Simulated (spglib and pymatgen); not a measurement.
The cell below is in an arbitrary setting: basis, origin, orientation and order of atoms are not standard.

```xyz
24
Lattice="-6.2338 -6.2338 0.0000 0.0000 0.0000 12.4676 0.0000 6.2338 6.2338" Properties=species:S:1:pos:R:3 pbc="T T T"
Pd    -5.0367    -1.0265    11.4157
Pd    -2.7952    -1.0265    13.6571
Pd    -5.9121    -4.1434     2.0650
Pd    -5.9121    -1.9019     4.3064
Pd    -1.9198    -1.9019     8.2988
Pd    -2.7952     1.2150    11.4157
Pd    -1.9198     2.0904     4.3064
Pd    -5.0367    -5.0188     7.4233
Sc    -4.7359    -3.0226     9.4195
Sc    -3.9159     0.0943    16.4733
Sc    -5.4744    -1.4642    14.0948
Sc    -3.9159    -3.8426    12.5364
Sc    -5.4744    -4.5811     4.7442
Sc    -1.6190     0.0943     6.3026
Sc    -2.3575     1.6527    14.0948
Sc    -3.9159    -2.2026     6.3026
Sc    -0.7990     3.2111    11.7164
Sc    -3.9159     0.0943     8.5995
Sc    -0.7990     3.2111     7.1226
Sc    -2.3575    -1.4642    10.9780
Sc    -3.0959    -3.0226     3.1857
Sc    -0.7990     0.9142     9.4195
Sc    -6.2128    -6.1395    12.5364
Sc    -0.7990    -0.7257     3.1857
```

Question: Find the space group, the conventional cell and the occupied Wyckoff positions.

Answer: Cubic, point group m-3m, Pearson symbol cF96; the primitive cell holds 24 atoms. Sites, in one of the equivalent choices of origin:

Space group Fd-3m, origin choice 1 (No. 227); a = b = c = 12.468 Å, α = β = γ = 90.00°

```
atom  site  symmetry       x       y       z
----  ----  --------  ------  ------  ------
Sc     16d      .-3m  0.6250  0.6250  0.6250
Sc     48f      2.mm  0.0000  0.0000  0.1842
Pd     32e       .3m  0.4101  0.4101  0.4101
```

Structure: Materials Project mp-1190862, relaxed with DFT. By spglib and pymatgen, symprec 0.01 Å.
